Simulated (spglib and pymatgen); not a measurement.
# Ho12(MnC3)5: one structure

A powder of Ho12(MnC3)5 is hexagonal.

Simulated powder pattern, Cu Kα, λ = 1.54184 Å (kinematic, ideal powder, no thermal factors, no anomalous dispersion; the 18 strongest lines at most, above 1 %, up to 2θ = 90°):

```tsv
2θ (°)	I/Imax (%)
26.16	8.9
26.59	11
31.75	100
34.47	14
34.80	9.8
35.79	31
35.92	27
40.01	7.9
50.54	9.5
50.64	5.2
51.62	19
54.76	6.2
56.10	7.4
60.05	11
61.80	16
63.55	5.2
65.41	5.4
87.11	6.1
```

**Question.** Assign Miller indices and find the cell.

**Answer.** Centring P, a = b = 10.408 Å, c = 5.017 Å, α = β = 90.00°, γ = 120.00°. Lines: 26.16° (2 1 -3 0), 26.59° (2 0 -2 1), 31.75° (2 1 -3 1), 34.47° (2 2 -4 0), 34.80° (3 0 -3 1), 35.79° (0002), 35.92° (3 1 -4 0), 40.01° (4 0 -4 0), 50.54° (2 2 -4 2), 50.64° (5 0 -5 0), 51.62° (3 1 -4 2), 54.76° (4 0 -4 2), 56.10° (3 3 -6 1), 60.05° (5 1 -6 1), 61.80° (2 1 -3 3), 63.55° (5 0 -5 2), 65.41° (3 3 -6 2), 87.11° (6 2 -8 2). The structure behind the pattern has space group P-62m (No. 189); the lines alone need not fix it.

Coordinates from mp-1212501 of the Materials Project (computed, not measured). Analysis: spglib and pymatgen, 0.01 Å.
